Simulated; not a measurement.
# k-point convergence of GW for GeSO (1T monolayer (Janus))

Aim: the G0W0 gap of GeSO (1T monolayer (Janus)) on a series of meshes, at fixed bands and cutoff.

Calculated with an electronic-structure code; G0W0 on LDA, plane waves, PAW; PAW set soft_1.

## (1) Set-up

The cell holds 3 atoms: 1 Ge, 1 O and 1 S. Its edges and angles: a = 3.124 Å, b = 3.124 Å, c = 27.900 Å, α = 90.0°, β = 90.0°, γ = 120.0°. Vacuum lies along c.

The structure was relaxed with LDA. The runs that relaxed it are not among those shown. The Coulomb interaction is cut off across the vacuum.

## (2) The 3×3×1 mesh

G0W0 replaces the xc potential by the self-energy, built once from these orbitals. Only a window of levels is corrected, while the sums run over the empty bands that the input names. This step takes PAW set soft_1 files.

input.yaml

```yaml
crystal:
  lattice:
    - [3.1242280959, 0.0, 0.0]
    - [-1.5621140479, 2.7056608982, 0.0]
    - [0.0, 0.0, 27.9]
  atoms:
    - { symbol: Ge, position: [0.0, 0.0, 0.5092491062] }
    - { symbol: O, position: [0.3333333333, 0.6666666667, 0.5417298871] }
    - { symbol: S, position: [0.6666666667, 0.3333333333, 0.4582701129] }
  periodic: [true, true, false]
kpoints:
  mp_grid: { grid: [3, 3, 1] }
hamiltonian:
  xc: lda
  pseudopotentials: { kind: paw, paw: { folder: soft_1 }, xc_functional: pbe }
scf:
  occupations: { method: fixed }
gw:
  n_empty_bands: 212
  ecut_chi: 54.0
  qp_bands: [v2, c2]
  qp_kpoints: band_edges
  screening: { model: contour_deformation }
```

Launch:

```console
$ dft run input.yaml --threads 4 --pin off --max-ram 17510MiB --backend cpu --events-out ev --progress --plain --runs-dir out
```

Numbers of over 12 decimals in the logs are rounded to 6 here.

Log:

```text
Engine: dft, aarch64-unknown-linux-gnu
Pseudopotentials: kind: paw
Pseudopotential: Ge, paw, valence charge 14, recommended cutoff 420 eV (normal), soft_1/Ge.paw
Pseudopotential: O, paw, valence charge 6, recommended cutoff 420 eV (normal), soft_1/O.paw
Pseudopotential: S, paw, valence charge 6, recommended cutoff 420 eV (normal), soft_1/S.paw
Functional definition: SPW92
  exchange = slater_x
  correlation = pw_c
Crystal: 3 atoms, lattice volume = 235.842 Å³
Basis set: ecut = 420 eV, 4569 PW (Γ)
Bands: 17, of which v1, the nominal top of the filled ones, is band 13 counted from 1 (12 counted from 0)
Symmetry: 6 space group operations
Space group: P3m1 (ITA 156), of the structure as read, at distance tolerance 6.2e-5 Å
k-points: 3 of 9 (time reversal used)
Non-local potential: Ge, projectors of the file, l = 0: 2, l = 1: 2, l = 2: 3, l = 3: 1
Non-local potential: O, projectors of the file, l = 0: 2, l = 1: 2, l = 2: 1
Non-local potential: S, projectors of the file, l = 0: 2, l = 1: 2, l = 2: 1
PAW form: soft (Blöchl's): semilocal exchange-correlation on the pseudo side does not see the compensation charge
PAW frozen core: Ge, regenerated for the run's functional, and the local potential with it (the file was generated under x = pbe(κ = 0.804, μ = 0.219515), c = pbe(β = 0.066725))
PAW frozen core: O, regenerated for the run's functional, and the local potential with it (the file was generated under x = pbe(κ = 0.804, μ = 0.219515), c = pbe(β = 0.066725))
PAW frozen core: S, regenerated for the run's functional, and the local potential with it (the file was generated under x = pbe(κ = 0.804, μ = 0.219515), c = pbe(β = 0.066725))
PAW one-centre angular grid: Ge, 590 points (default); XC on 64 Gauss nodes
PAW one-centre angular grid: O, 110 points (default); XC on 64 Gauss nodes
PAW one-centre angular grid: S, 110 points (default); XC on 64 Gauss nodes
Initial density: superposition of atomic densities (neutral atoms: chi_scale 0, normalization atom)
Initial wavefunctions: pseudopotential atomic-orbital guess
Functional: x = slater, c = lda
SCF iter   1: F=—  HF=-5640.787894 eV  |F-HF|=—  |Δ(HF+E_count)|=         —  Δρ=4.69e-2  dr2=5.29e0  ethr=3.10e-3  ⟨swp⟩=7.7  Hψ=333  notcnv=0  defer=6
preconditioner: auto → none  [insulator: Δε(μ)=1.014 eV  Ē_g=19.106 eV  n_scr=16 (ndim 8)  ℏωp=12.3 eV  f_vac=0.783  ε∞_Penn≈1.4]
SCF iter   2: F=—  HF=-5640.804236 eV  |F-HF|=—  |Δ(HF+E_count)|=   1.63e-2  Δρ=5.19e-2  dr2=1.11e1  ethr=3.10e-3  ⟨swp⟩=6.3  Hψ=196  notcnv=0  defer=6
SCF iter   3: F=—  HF=-5639.638768 eV  |F-HF|=—  |Δ(HF+E_count)|=    1.17e0  Δρ=1.46e-2  dr2=3.07e0  ethr=3.10e-3  ⟨swp⟩=5.7  Hψ=162  notcnv=0  defer=6
SCF iter   4: F=—  HF=-5639.399602 eV  |F-HF|=—  |Δ(HF+E_count)|=   2.39e-1  Δρ=9.80e-3  dr2=1.25e-1  ethr=3.10e-3  ⟨swp⟩=4.0  Hψ=95  notcnv=0  defer=5
SCF iter   5: F=—  HF=-5639.385373 eV  |F-HF|=—  |Δ(HF+E_count)|=   1.42e-2  Δρ=2.34e-3  dr2=2.77e-2  ethr=4.82e-4  ⟨swp⟩=4.0  Hψ=131  notcnv=0  defer=6
SCF iter   6: F=—  HF=-5639.378820 eV  |F-HF|=—  |Δ(HF+E_count)|=   6.55e-3  Δρ=1.10e-3  dr2=9.26e-3  ethr=1.06e-4  ⟨swp⟩=3.3  Hψ=88  notcnv=0  defer=6
SCF iter   7: F=—  HF=-5639.377358 eV  |F-HF|=—  |Δ(HF+E_count)|=   1.46e-3  Δρ=6.41e-4  dr2=2.57e-3  ethr=3.56e-5  ⟨swp⟩=3.3  Hψ=79  notcnv=0  defer=6
SCF iter   8: F=—  HF=-5639.376707 eV  |F-HF|=—  |Δ(HF+E_count)|=   6.50e-4  Δρ=3.20e-4  dr2=4.56e-4  ethr=9.87e-6  ⟨swp⟩=3.7  Hψ=112  notcnv=0  defer=6
SCF iter   9: F=—  HF=-5639.376572 eV  |F-HF|=—  |Δ(HF+E_count)|=   1.35e-4  Δρ=6.21e-5  dr2=1.03e-5  ethr=1.76e-6  ⟨swp⟩=4.0  Hψ=118  notcnv=0  defer=6
SCF iter  10: F=—  HF=-5639.376569 eV  |F-HF|=—  |Δ(HF+E_count)|=   3.07e-6  Δρ=1.26e-5  dr2=4.64e-7  ethr=3.97e-8  ⟨swp⟩=3.3  Hψ=118  notcnv=0  defer=6
SCF iter  11: F=—  HF=-5639.376569 eV  |F-HF|=—  |Δ(HF+E_count)|=   3.16e-7  Δρ=7.62e-6  dr2=1.20e-7  ethr=3.85e-10  ⟨swp⟩=14.7  Hψ=373  notcnv=0
SCF iter  12: F=-5639.376569 eV  HF=-5639.376569 eV  |F-HF|=8.42e-9  |Δ(HF+E_count)|=   3.28e-8  Δρ=1.88e-6  dr2=1.08e-8  ethr=3.85e-10  ⟨swp⟩=3.0  Hψ=121  notcnv=0
SCF 1 converged in 12 iterations: F = -5639.376569 eV  dr2 = 1.08e-8
[...]
NSCF: frozen V_eff on 3 k-points
G₀W₀ screening: q 1/3
[... further progress lines ...]
NSCF: frozen V_eff on 1 k-points
SCF converged after 12 iterations
Free energy (F): -5639.376569 eV
Harris-Foulkes:  -5639.376569 eV  (|F-HF|=8.42e-9)
Internal energy: -5639.376569 eV  (E = F + TS)
E sigma→0 (E₀):  -5639.376569 eV
Fermi energy:    -5.976384 eV
--- Per-component energies (eV) ---
  E_band       = -528.326454
  E_kinetic    = 370.022833
  E_local      = -45207.828102  (includes V_loc(G=0)·N_el)
  E_nonlocal   = 317.299320
  E_hartree    = 22296.369876
  E_xc         = -229.334464
  E_vxc        = -238.536946  (∫ρ·V_xc dr)
  E_paw        = -2670.052009  (= ΣΔE_a)
  E_vpaw       = -362.028777  (= ΣTr[D̂ρ^β])
  E_aug_tail   = 0.000784  (compensation charges beyond the density's cutoff)
  E_ewald      = 19481.986748
  E_core_change = 2.158446  (= ΣΔE_core)
  E_smearing   = -0.000000  (= −TS)
  E_closure    = 0.000000  (closes the sum)
  Σ components = -5639.376569   (vs F -5639.376569, Δ=0.00e0)
--- Band table (eV) ---
  k-point 0: bands = [... 9 lower, -9.6820, -8.4548, -5.9764, -5.9764, -5.5595, -1.0197 (-1.0204°), -0.7083, 0.0595]
  k-point 1: bands = [... 9 lower, -10.7223, -9.8113, -8.0264, -6.9582, -4.5285, -1.5666, 0.0440, 1.5932]
  k-point 2: bands = [... 9 lower, -11.7816, -11.3515, -8.3826, -7.7483, -3.6986, -0.5635, 0.7480, 1.6342]
  ° read free of the cell's end (the report's vacuum.weakly_bound_levels)
--- G₀W₀: contour deformation, 7 samples at zero and on the imaginary axis and 1 off it, 9 q-points, 212 empty bands' worth ---
  eigenvalues of the whole cell's RPA ε∞ on this k-mesh (on a slab, of 1 + 4πα/V) = 1.1326, 10.1970, 10.1970; static W/v taken at q = 0 is 0.342117
  gw.qp_kpoints: band_edges: 2 of 3 stored k-points solved, in 1 pass; an edge of the gap read off the rows below is read off those points alone
    valence top: of the k-points left out ik 2 came nearest to being solved in a further pass, in band 13 (counted from 1, as in the quasiparticle table): it holds the edge there only if its correction is more favourable than any solved in that band by at least 1.766 eV; those differ by 0.006 eV
    conduction bottom: of the k-points left out ik 2 came nearest to being solved in a further pass, in band 14 (counted from 1, as in the quasiparticle table): it holds the edge there only if its correction is more favourable than any solved in that band by at least 1.861 eV; those differ by 0.125 eV
  `?` marks the rows in doubt; gw_qp.tsv's column doubts and the gw_qp event give each row's grounds
    ik  band        ε_KS         Σx   Σc(E_QP)       V_xc       Z   E_QP_lin       E_QP  E_QP is
     0    12     -5.9764   -19.7156     2.7331   -17.0670  0.5319    -5.8949    -5.8919  root ?
     0    13     -5.9764   -19.7156     2.7331   -17.0670  0.5319    -5.8949    -5.8919  root ?
     0    14     -5.5595   -10.8400    -4.1540   -15.3723  0.5615    -5.0556    -5.1812  root ?
     0    15     -1.0197    -6.2937    -3.8319   -10.4692  0.5988    -0.5900    -0.6761  root ?
     1    12     -8.0264   -22.3304     4.2597   -18.1138  0.5333    -7.9840    -7.9832  root ?
     1    13     -6.9582   -20.3275     3.0847   -17.3334  0.5264    -6.8709    -6.8676  root ?
     1    14     -4.5285   -12.0285    -4.4167   -16.9490  0.5528    -3.7779    -4.0248  root ?
     1    15     -1.5666    -9.0135    -5.0463   -14.5222  0.5609    -0.9195    -1.1042  root ?
```

Wall time 12 s (4 threads of Arm Neoverse V1, shared host); peak memory 1.2 GiB; 43 s of CPU time.

Reading the cycles: dr2 is the Hartree energy of the density residual (eV), the measure of convergence; HF is the Harris–Foulkes estimate of the energy, which meets the free energy F at convergence.

This step gave:

```yaml
bands_summed: 225
plane_waves_in_the_screening_matrix: 195
q_points_in_the_mesh: 9
g0w0_gap_on_the_mesh: 0.7107 eV
k_of_the_valence_top: 0, 0, 0
k_of_the_conduction_bottom: 0, 0, 0
starting_gap_on_the_mesh: 0.4168 eV
z_at_the_valence_top: 0.5319
z_at_the_conduction_bottom: 0.5615
least_direct_g0w0_gap_on_the_computed_points: 0.7107 eV
```

The gap on the mesh goes from 0.42 eV to 0.71 eV, a correction of +0.29 eV. The program marks an edge row as in doubt. Between the two edge states, bare exchange in place of the xc potential would open the gap by 7.18 eV, and correlation takes back 6.89 eV.

## (3) The 6×6×1 mesh

Only the mesh changes. It samples the long-range screening, which converges on its own terms.

Edit input.yaml of step 2 so:

```diff
@@ -11,3 +11,3 @@
 kpoints:
-  mp_grid: { grid: [3, 3, 1] }
+  mp_grid: { grid: [6, 6, 1] }
 hamiltonian:
```

Log:

```text
[...]
Crystal: 3 atoms, lattice volume = 235.842 Å³
Basis set: ecut = 420 eV, 4569 PW (Γ)
Bands: 17, of which v1, the nominal top of the filled ones, is band 13 counted from 1 (12 counted from 0)
Symmetry: 6 space group operations
[...]
k-points: 7 of 36 (time reversal used)
[...]
SCF iter   1: F=—  HF=-5641.154693 eV  |F-HF|=—  |Δ(HF+E_count)|=         —  Δρ=4.61e-2  dr2=5.14e0  ethr=3.10e-3  ⟨swp⟩=8.0  Hψ=749  notcnv=0  defer=13
[...]
SCF iter  10: F=-5639.820503 eV  HF=-5639.820503 eV  |F-HF|=1.35e-8  |Δ(HF+E_count)|=   5.65e-8  Δρ=2.44e-6  dr2=1.41e-8  ethr=3.85e-10  ⟨swp⟩=18.1  Hψ=937  notcnv=0
SCF 1 converged in 10 iterations: F = -5639.820503 eV  dr2 = 1.41e-8
[...]
NSCF: frozen V_eff on 7 k-points
G₀W₀ screening: q 1/7
[... further progress lines ...]
SCF converged after 10 iterations
Free energy (F): -5639.820503 eV
[...]
0    15     -1.0381    -7.5551    -3.1983   -11.9120  0.6550    -0.2499     0.1204  root ?
     1    12     -8.1340   -21.2905     3.4189   -17.7157  0.5814    -8.2999    -8.2899  root ?
     1    13     -6.4659   -19.4454     2.1859   -17.1505  0.6025    -6.5793    -6.5749  root
     1    14     -4.5145   -12.4633    -3.2595   -17.1672  0.6152    -3.4521    -3.0701  root ?
     1    15     -1.6118    -8.9235    -3.9319   -14.2202  0.6306    -0.6209    -0.2472  root ?
     2    12     -8.1123   -22.3996     4.0643   -18.1115  0.5827    -8.3612    -8.3362  root ?
     2    13     -7.0512   -19.9475     2.4980   -17.3191  0.5974    -7.1881    -7.1815  root ?
     2    14     -4.5910   -12.2301    -3.2718   -16.9945  0.6126    -3.4791    -3.0984  root ?
[...]
6    12     -8.4780   -23.2534     4.6045   -18.4227  0.5782    -8.7298    -8.7042  root ?
     6    13     -7.8250   -20.2470     2.9103   -17.1304  0.5934    -8.0525    -8.0313  root ?
     6    14     -3.7688   -12.9227    -3.5691   -18.0696  0.6010    -2.5256    -2.1910  root ?
     6    15     -0.6089    -9.0080    -4.0338   -14.4090  0.6431     0.4222     0.7583  root ?
[key lines of the parts left out:]
Fermi energy:    -6.071167 eV
```

Wall time 43 s (4 threads); peak memory 1.5 GiB; 2.7 min of CPU time.

Numbers from this step:

```yaml
bands_summed: 225
plane_waves_in_the_screening_matrix: 195
q_points_in_the_mesh: 36
g0w0_gap_on_the_mesh: 1.870 eV
k_of_the_valence_top: 0, 0, 0
k_of_the_conduction_bottom: 0, 0, 0
starting_gap_on_the_mesh: 0.4532 eV
z_at_the_valence_top: 0.6057
z_at_the_conduction_bottom: 0.6272
least_direct_g0w0_gap_on_the_computed_points: 1.870 eV
```

Against the run with 3×3×1 mesh, 212 empty bands, screening to 54 eV, PAW set soft_1 files, the gap moves by +1.16 eV, while the start moved by +0.04 eV.

## (4) The 9×9×1 mesh

Edit input.yaml of step 3 so:

```diff
@@ -11,3 +11,3 @@
 kpoints:
-  mp_grid: { grid: [6, 6, 1] }
+  mp_grid: { grid: [9, 9, 1] }
 hamiltonian:
```

Log:

```text
[...]
Crystal: 3 atoms, lattice volume = 235.842 Å³
Basis set: ecut = 420 eV, 4569 PW (Γ)
Bands: 17, of which v1, the nominal top of the filled ones, is band 13 counted from 1 (12 counted from 0)
Symmetry: 6 space group operations
[...]
k-points: 12 of 81 (time reversal used)
[...]
5    13     -6.8635   -18.9818     2.1061   -16.6605  0.6636    -7.0946    -7.0787  root
[...]
11    12     -8.4845   -23.2718     4.5329   -18.4288  0.6265    -8.8417    -8.7946  root ?
    11    13     -7.8348   -20.2534     2.8210   -17.1347  0.6542    -8.1746    -8.1325  root ?
    11    14     -3.7755   -12.9220    -3.4920   -18.0694  0.6638    -2.3137    -2.1200  root ?
    11    15     -0.6155    -9.0071    -4.0380   -14.4114  0.7071     0.6184     0.7508  root ?
[key lines of the parts left out:]
SCF converged after 10 iterations
Free energy (F): -5639.836212 eV
Fermi energy:    -6.086104 eV
```

It took 2.2 min on 4 threads; peak memory 1.5 GiB.

Numbers from this step:

* bands summed: 225
* plane waves in the screening matrix: 195
* G0W0 gap on the mesh: 1.922 eV
* k of the valence top: 0, 0, 0
* k of the conduction bottom: 0, 0, 0
* starting gap on the mesh: 0.4636 eV
* least direct G0W0 gap on the computed points: 1.922 eV

Against the run with 6×6×1 mesh, 212 empty bands, screening to 54 eV, PAW set soft_1 files, the gap moves by +0.05 eV.

## (5) The meshes together

Times are wall times on 4 threads of Arm Neoverse V1, shared host, good to a factor of about two.

```tsv
mesh	points	irreducible	start (eV)	G0W0 (eV)	shift (eV)	mean of 1 + 4πα/V (set by the cell height)	time
3×3×1	9	3	0.417	0.711	+0.294	7.18	12 s
6×6×1	36	7	0.453	1.870	+1.417	3.10	43 s
9×9×1	81	12	0.464	1.922	+1.458	2.43	2.2 min
```

## (6) Summary of results

```json
{
  "3×3×1": "0.711 eV (shift +0.294)",
  "6×6×1": "1.870 eV (shift +1.417)",
  "9×9×1": "1.922 eV (shift +1.458)",
  "settings": "LDA start, 212 empty bands, 54 eV"
}
```

**Reading.** The shift is +0.29 eV on 3×3×1 and +1.46 eV on 9×9×1; the last step moves it by +0.041 eV. The mean of 1 + 4πα/V (set by the cell height) ranges from 2.43 to 7.18 and ends at 2.43; the coarsest mesh overstates it. From 9 to 81 points the time grows 11-fold. Bands and cutoff are modest here, so the values stand off the basis limit. The mesh in the plane is coarse for a sheet; gap and any exciton binding can still move on denser ones. The many-body steps are scalar-relativistic: spin-orbit coupling is not in them. The program marks a band-edge row as in doubt, so the gap is less sure than its digits.

[Paths, hosts, dates, memory and timing lines, banners, echoed tables and standing remarks are left out of the program output.]

[Logs are printed without paths, hosts, clocks, repeated set-up lines and the standing remarks that a program may print on its own settings, such as how far it seeks lower states.]

[Runs of the session that timed out or met a known fault of the program may be left out.]

[Cells called generated may have been cut or substituted from an entry of the Crystallography Open Database or the Materials Project.]

[Hosts, paths, dates, database ids (printed as entryN), source tags and the programs' standing remarks are cut or masked in the printed files.]
